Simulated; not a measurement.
CH2OS, SMILES `OC=S` (H–O–C–S torsion 0°) (charge 0, multiplicity 1).

Z-matrix (Å, degrees):
```
C
O 1 1.3225
H 2 0.9709 1 107.56
H 1 1.0897 2 110.00 3 -180.00
S 1 1.6136 4 123.72 2 -180.00
```
Charge 0, spin multiplicity 1.

### Question
Give the natural occupations of the active orbitals, the CASSCF energy and the corrected energy for frozen-core fic-MRCISD+Q@CASSCF(14e,12o)/cc-pVTZ // PBE0-D3(BJ)/def2-TZVP.

### Answer

The natural occupations is 2.00, 1.98, 1.98, 1.98, 1.97, 1.97, 1.97, 0.05, 0.03, 0.02, 0.02, 0.02 and the CASSCF energy is -511.6174 Ha. The corrected energy is -512.0769 Ha and the weight of the reference is 0.897.
